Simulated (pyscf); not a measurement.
H₃C–CH(CH₃)–O–Al(OH)–OH → HO–Al(OH)–OH + H₂C=CH–CH₃, an elimination (singlet surface; C–O, C–H broken, H–O formed). PySCF, gas phase, ωB97X-D3(BJ)/def2-SVP geometries. Energies in eV from the reactant's lowest minimum found.

Small-basis levels: PySCF, no dispersion term, spherical d functions. AM1 to PM7: differences of heats of formation from MOPAC, which are fitted to 298 K values and so differ in kind from electronic energies by zero-point and thermal terms. Cost: rough CPU time at the saddle relative to B3LYP/6-31G*, from one job on a shared machine.

| level | barrier | reaction energy | cost |
|---|---|---|---|
| HF/6-31G* | ? | +0.85 | 0.1 |
| MP2/6-31G* | 3.23 | +1.05 | 0.1 |
| BP86/6-31G* | 2.69 | +0.99 | 2 |
| B3LYP/STO-3G | 3.79 | +2.24 | 0.4 |
| B3LYP/3-21G | ? | +1.25 | 0.7 |
| B3LYP/LANL2DZ | 2.56 | +0.66 | 0.7 |
| B3LYP/6-31G* | 2.99 | +0.96 | 1 |
| M06-2X/6-31G* | 3.27 | +1.23 | 3 |
| PBE/def2-SVP | 2.58 | +0.95 | 2 |
| PM3 | 3.25 | -0.06 | – |
| PM6 | 2.69 | +1.08 | – |
| PM7 | 2.40 | +0.33 | – |
| ωB97M-D3(BJ)/def2-TZVP | ? | +0.72 | – |

Q: Some entries are withheld; supply them.

A: 
- HF/6-31G*, barrier: 3.82
- B3LYP/3-21G, barrier: 2.73
- ωB97M-D3(BJ)/def2-TZVP, barrier: 2.89

Against the last row the barrier runs from -0.50 (PM7) to +0.92 eV (HF/6-31G*). ωB97M-D3(BJ)/def2-TZVP has limits of its own. On the product side the descent ends in a complex (not fully relaxed), 0.18 eV under the separated species and 2.36 eV under the saddle at ωB97X-D3(BJ)/def2-TZVP. At ωB97X-D3(BJ)/def2-TZVP the barrier from the zero used here is 3.04 eV. One saddle was located; it need not be the lowest between these sides.
